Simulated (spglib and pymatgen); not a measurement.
Sr$_{5}$In$_{3}$ in I4/mcm

Space group I4/mcm (No. 140); a = 8.770 Å, b = 8.770 Å, c = 16.523 Å, α = 90.00°, β = 90.00°, γ = 90.00°

```tsv
atom	site	symmetry	x	y	z
Sr	16l	..m	0.1765	0.3235	0.1448
Sr	4c	4/m..	0.0000	0.0000	0.0000
In	8h	m.2m	0.3865	0.1135	0.0000
In	4a	422	0.0000	0.0000	0.2500
```

In the conventional cell, repeated periodically, the Sr atom at (0.0000, 0.0000, 0.0000) of the first cell is removed; no atom relaxes.

**Question.** Which space group has the crystal after this change?

**Answer.** Tetragonal, point group 4/m (order 8, from 16), Pearson symbol tP31. (No energy is implied.) Sites in one of the equivalent settings:

Space group P4/m (No. 83); a = b = 8.7705 Å, c = 16.5233 Å, α = β = γ = 90.00°

```csv
atom,site,symmetry,x,y,z
Sr,8l,1,0.3234,0.1766,0.3552
Sr,8l,1,0.1765,0.3235,0.1448
Sr,1c,4/m..,0.5000,0.5000,0.0000
In,4j,m..,0.3865,0.1135,0.0000
In,2g,4..,0.0000,0.0000,0.2500
In,2h,4..,0.5000,0.5000,0.2500
Sr,1d,4/m..,0.5000,0.5000,0.5000
Sr,1b,4/m..,0.0000,0.0000,0.5000
In,4k,m..,0.1135,0.3865,0.5000
```

The structure is the DFT-relaxed one (GGA, GGA+U or r2SCAN) of Materials Project entry mp-570362. (spglib and pymatgen; tolerance 0.01 Å.)
